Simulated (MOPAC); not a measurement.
MOPAC input (AM1):

```
AM1 FORCE THERMO(298,298) PRECISE LET GEO-OK AUX(PRECISION=9) THREADS=1
C4H6

C     1.60540245 1    0.00538913 1   -0.06091790 1
C     0.17166688 1    0.07511167 1    0.03668317 1
C    -0.94473303 1    0.66479094 1    0.42325786 1
C    -1.10238908 1   -0.61705893 1   -0.31388318 1
H     1.98403884 1   -0.92751750 1    0.43190495 1
H     1.92146234 1   -0.01811846 1   -1.13612270 1
H     2.08667846 1    0.88779542 1    0.43162492 1
H    -1.46889807 1    1.46138925 1    0.90614440 1
H    -1.40264064 1   -1.53736154 1    0.22130371 1
H    -1.46566687 1   -0.62103857 1   -1.35865722 1
```

From the output:

```
     H   10   0.005946   0.024305   0.549520   5.599844

          HEAT OF FORMATION =      64.610628 KCALS/MOLE

          ZERO POINT ENERGY      54.059 KCAL/MOL

           NORMAL COORDINATE ANALYSIS (Total motion = 1 Angstrom)

   Root No.       1         2         3         4         5         6         7         8

                 1 A"      1 A'      2 A"      3 A"      2 A'      4 A"      3 A'      5 A"

                  63.0     336.1     358.5     814.1     830.4     893.1     993.3    1017.7

           1    0.0000    0.0087   -0.0000   -0.0000    0.0826    0.0000    0.0048   -0.0000
           2   -0.0000   -0.0482    0.0000    0.0000   -0.0102   -0.0000   -0.0389    0.0000
           3    0.0012   -0.0000   -0.0297   -0.0024   -0.0000    0.0174   -0.0000   -0.0267
           4   -0.0000    0.0066    0.0000   -0.0000    0.0283    0.0000    0.0021    0.0000
           5    0.0000    0.0829   -0.0000    0.0000   -0.0322   -0.0000   -0.0186   -0.0000
           6   -0.0011    0.0000    0.1178   -0.0013   -0.0000    0.0298   -0.0000    0.0136
           7   -0.0000    0.0484   -0.0000   -0.0000   -0.0332   -0.0000   -0.0125   -0.0000
           8    0.0000    0.0023    0.0000    0.0000    0.0511    0.0000    0.0310    0.0000
           9   -0.0294    0.0000   -0.0258   -0.0362    0.0000   -0.0525    0.0000   -0.0386
          10    0.0000   -0.0587   -0.0000   -0.0000   -0.0692   -0.0000   -0.0214    0.0000
          11   -0.0000   -0.0031    0.0000    0.0000   -0.0180    0.0000    0.0238   -0.0000
          12    0.0273    0.0000   -0.0200   -0.0044    0.0000   -0.0100    0.0000    0.0528
          13    0.0013    0.0781    0.1341   -0.0116    0.0616    0.0878   -0.0978   -0.1236
          14    0.2192   -0.1025   -0.0042    0.0003    0.0139   -0.0008    0.0490    0.0004
          15   -0.1285    0.0003   -0.0881    0.0029   -0.0048   -0.0248   -0.0009    0.0351
          16   -0.0013    0.0781   -0.1341    0.0116    0.0616   -0.0878   -0.0978    0.1236
          17   -0.2192   -0.1025    0.0042   -0.0003    0.0139    0.0008    0.0490   -0.0004
          18   -0.1286   -0.0004   -0.0881    0.0029    0.0048   -0.0248    0.0009    0.0351
          19    0.0000   -0.1261   -0.0000    0.0000    0.1634   -0.0000    0.2109    0.0000
          20   -0.0000   -0.1028    0.0000   -0.0000    0.0241    0.0000    0.0515   -0.0000
          21    0.2500   -0.0000   -0.0968    0.0017   -0.0000   -0.0280   -0.0000    0.0381
          22   -0.0000    0.1185   -0.0000    0.0000   -0.1626    0.0000    0.3154    0.0000
          23    0.0000   -0.0443    0.0000   -0.0000    0.1349   -0.0000   -0.1901   -0.0000
          24   -0.0647   -0.0000   -0.1118    0.4313    0.0000    0.1884   -0.0000    0.0942
          25   -0.0031   -0.1037   -0.1250   -0.1806   -0.1129    0.2363   -0.0042   -0.0552
          26   -0.0350   -0.0260   -0.0026   -0.1663   -0.0381    0.0571    0.0360    0.2062
          27    0.0475   -0.0001   -0.0598    0.0438   -0.0019    0.0360   -0.0017   -0.1087
          28    0.0031   -0.1037    0.1250    0.1806   -0.1129   -0.2363   -0.0042    0.0552
          29    0.0350   -0.0260    0.0026    0.1663   -0.0381   -0.0571    0.0360   -0.2062
          30    0.0475    0.0001   -0.0599    0.0438    0.0019    0.0360    0.0017   -0.1087

   Root No.       9        10        11        12        13        14        15        16

                 4 A'      6 A"      5 A'      6 A'      7 A'      8 A'      7 A"      9 A'

                1063.8    1074.5    1151.6    1268.1    1327.3    1372.7    1374.7    1428.4

           1   -0.0315   -0.0000    0.0090   -0.0525    0.0003   -0.0080   -0.0000    0.0633
           2   -0.0418    0.0000   -0.0150    0.0155    0.0265   -0.0390    0.0000   -0.0031
           3   -0.0000   -0.0521   -0.0000    0.0000    0.0000   -0.0000   -0.0422   -0.0000
           4    0.0067    0.0000   -0.0039    0.0632   -0.0039    0.0025   -0.0000   -0.0015
           5    0.0222   -0.0000    0.0261   -0.0530   -0.1085   -0.0124    0.0000    0.0102
           6    0.0000    0.0572    0.0000   -0.0000   -0.0000   -0.0000   -0.0025    0.0000
           7    0.0518    0.0000    0.0206    0.0417    0.0822    0.0082    0.0000   -0.0158
           8   -0.0096   -0.0000   -0.0202    0.0889   -0.0533   -0.0014   -0.0000   -0.0141
           9   -0.0000    0.0038   -0.0000    0.0000   -0.0000   -0.0000   -0.0004   -0.0000
          10    0.0109   -0.0000   -0.0680   -0.0311   -0.0614   -0.0063   -0.0000    0.0090
          11    0.0125    0.0000   -0.0250   -0.0451    0.1221    0.0083   -0.0000   -0.0100
          12    0.0000   -0.0344   -0.0000   -0.0000    0.0000    0.0000    0.0006   -0.0000
          13   -0.1543   -0.2237   -0.0196   -0.1103    0.0357    0.0960    0.1374   -0.1800
          14    0.0546   -0.0016    0.0145   -0.0065   -0.0693    0.2844   -0.2150    0.0595
          15    0.0046    0.0633   -0.0023    0.0354    0.0313   -0.2185    0.0502    0.0581
          16   -0.1543    0.2238   -0.0196   -0.1103    0.0357    0.0960   -0.1374   -0.1800
          17    0.0546    0.0016    0.0145   -0.0065   -0.0693    0.2843    0.2150    0.0595
          18   -0.0045    0.0633    0.0023   -0.0354   -0.0313    0.2186    0.0502   -0.0581
          19    0.1560    0.0000    0.0864   -0.2163   -0.0783   -0.1390    0.0000   -0.1865
          20    0.0431   -0.0000    0.0198   -0.0561   -0.0181   -0.0675   -0.0000   -0.0881
          21    0.0000    0.0718    0.0000   -0.0000   -0.0000   -0.0000    0.4289   -0.0000
          22   -0.1471   -0.0000   -0.0820    0.0671   -0.0237    0.0013    0.0000   -0.0107
          23    0.1276    0.0000    0.0474    0.0780    0.0150    0.0034   -0.0000   -0.0205
          24    0.0000   -0.0231    0.0000    0.0000   -0.0000   -0.0000    0.0014   -0.0000
          25   -0.0757    0.0922    0.2695    0.0580   -0.0870   -0.0060   -0.0017   -0.0491
          26   -0.0398   -0.0936    0.1557   -0.0420    0.1498    0.0123    0.0007    0.0958
          27    0.0023    0.0644   -0.0019    0.0244   -0.0362   -0.0032   -0.0005   -0.0778
          28   -0.0757   -0.0922    0.2695    0.0580   -0.0870   -0.0060    0.0017   -0.0491
          29   -0.0398    0.0936    0.1557   -0.0420    0.1497    0.0123   -0.0007    0.0958
          30   -0.0023    0.0644    0.0019   -0.0244    0.0363    0.0032   -0.0005    0.0778

   Root No.      17        18        19        20        21        22        23        24

                10 A'     11 A'      8 A"     12 A'      9 A"     13 A'     14 A'     15 A'

                1454.2    2100.3    3032.4    3044.4    3116.6    3136.4    3178.3    3385.3

           1   -0.0415   -0.0704   -0.0000   -0.0006   -0.0000    0.0234   -0.0003   -0.0003
           2    0.0014   -0.0015    0.0000   -0.0491    0.0000   -0.0023    0.0002    0.0003
           3    0.0000   -0.0000   -0.0554   -0.0000   -0.0002   -0.0000    0.0000   -0.0000
           4    0.0160    0.2631   -0.0000   -0.0008   -0.0000    0.0042   -0.0012    0.0112
           5   -0.0005    0.0478    0.0000   -0.0021    0.0000    0.0001   -0.0022    0.0019
           6   -0.0000   -0.0000   -0.0020   -0.0000   -0.0015   -0.0000   -0.0000   -0.0000
           7    0.0032   -0.1314   -0.0000    0.0005   -0.0000   -0.0006    0.0026   -0.0487
           8    0.0151   -0.1040    0.0000    0.0002    0.0000   -0.0001   -0.0000   -0.0672
           9    0.0000   -0.0000   -0.0002    0.0000   -0.0015    0.0000    0.0000   -0.0000
          10    0.0209   -0.0400    0.0000   -0.0002   -0.0000   -0.0002    0.0190   -0.0023
          11   -0.0504    0.0685    0.0000    0.0001    0.0000   -0.0000   -0.0361    0.0035
          12   -0.0000    0.0000    0.0002   -0.0000   -0.0591   -0.0000   -0.0000    0.0000
          13    0.0746   -0.0303    0.1684    0.0914    0.0003   -0.0987    0.0013   -0.0018
          14   -0.0290    0.0018    0.2269    0.0984    0.0005   -0.1475    0.0015   -0.0025
          15   -0.0259    0.0105    0.3575    0.2121    0.0006   -0.2507    0.0027   -0.0040
          16    0.0746   -0.0303   -0.1683    0.0914   -0.0003   -0.0987    0.0013   -0.0018
          17   -0.0290    0.0018   -0.2269    0.0985   -0.0005   -0.1475    0.0015   -0.0025
          18    0.0259   -0.0105    0.3575   -0.2121    0.0006    0.2507   -0.0027    0.0040
          19    0.0813   -0.0203   -0.0000   -0.1698    0.0000   -0.1166    0.0004   -0.0018
          20    0.0426    0.0023    0.0000    0.4096    0.0000    0.3235   -0.0030    0.0035
          21    0.0000   -0.0000   -0.0291    0.0000   -0.0002    0.0000    0.0000    0.0000
          22    0.0049   -0.1351   -0.0000    0.0011   -0.0000   -0.0035   -0.0033    0.4870
          23    0.0148   -0.1865    0.0000    0.0014    0.0000   -0.0051   -0.0015    0.7237
          24    0.0000   -0.0000    0.0000    0.0000   -0.0019   -0.0000    0.0000    0.0001
          25   -0.1093   -0.0183    0.0000    0.0000   -0.1320   -0.0009   -0.1204   -0.0020
          26    0.2059    0.0262   -0.0004   -0.0001    0.2500    0.0017    0.2280    0.0055
          27   -0.1863    0.0385   -0.0008   -0.0003    0.3716    0.0029    0.3932    0.0044
          28   -0.1092   -0.0183   -0.0000    0.0000    0.1320   -0.0009   -0.1205   -0.0020
          29    0.2059    0.0262    0.0004   -0.0001   -0.2501    0.0017    0.2281    0.0055
          30    0.1863   -0.0385   -0.0008    0.0003    0.3716   -0.0029   -0.3931   -0.0044

           MASS-WEIGHTED COORDINATE ANALYSIS (NORMAL COORDINATES)

   Root No.       1         2         3         4         5         6         7         8

                 1 A"      1 A'      2 A"      3 A"      2 A'      4 A"      3 A'      5 A"

                  63.0     336.1     358.5     814.1     830.4     893.1     993.3    1017.7

           1    0.0000    0.0567   -0.0000   -0.0000    0.5055    0.0000    0.0330   -0.0000
           2   -0.0000   -0.3152    0.0000    0.0000   -0.0623   -0.0000   -0.2645    0.0000
           3    0.0089   -0.0000   -0.1872   -0.0143   -0.0000    0.1276   -0.0000   -0.1964
           4   -0.0000    0.0429    0.0000   -0.0000    0.1735    0.0000    0.0140    0.0000
           5    0.0000    0.5419   -0.0001    0.0000   -0.1972   -0.0000   -0.1263   -0.0000
           6   -0.0080    0.0001    0.7421   -0.0076   -0.0000    0.2181   -0.0000    0.1005
           7   -0.0000    0.3165   -0.0000   -0.0000   -0.2032   -0.0000   -0.0852   -0.0000
           8    0.0000    0.0153    0.0000    0.0000    0.3130    0.0000    0.2111    0.0000
           9   -0.2153    0.0000   -0.1622   -0.2184    0.0000   -0.3844    0.0000   -0.2839
          10    0.0000   -0.3838   -0.0000   -0.0000   -0.4237   -0.0000   -0.1459    0.0000
          11   -0.0000   -0.0202    0.0000    0.0000   -0.1103    0.0000    0.1618   -0.0000
          12    0.2001    0.0000   -0.1262   -0.0266    0.0000   -0.0736    0.0000    0.3890
          13    0.0027    0.1479    0.2446   -0.0204    0.1093    0.1863   -0.1929   -0.2637
          14    0.4652   -0.1942   -0.0077    0.0005    0.0246   -0.0018    0.0965    0.0009
          15   -0.2728    0.0007   -0.1607    0.0051   -0.0085   -0.0527   -0.0018    0.0748
          16   -0.0028    0.1479   -0.2446    0.0204    0.1093   -0.1863   -0.1929    0.2637
          17   -0.4652   -0.1942    0.0077   -0.0005    0.0246    0.0018    0.0965   -0.0009
          18   -0.2729   -0.0007   -0.1607    0.0051    0.0085   -0.0527    0.0018    0.0748
          19    0.0000   -0.2389   -0.0000    0.0000    0.2898   -0.0000    0.4157    0.0000
          20   -0.0001   -0.1948    0.0000   -0.0000    0.0427    0.0000    0.1015   -0.0000
          21    0.5306   -0.0000   -0.1765    0.0030   -0.0000   -0.0593   -0.0000    0.0812
          22   -0.0000    0.2244   -0.0000    0.0000   -0.2884    0.0000    0.6218    0.0000
          23    0.0000   -0.0839    0.0000   -0.0001    0.2391   -0.0000   -0.3748   -0.0000
```
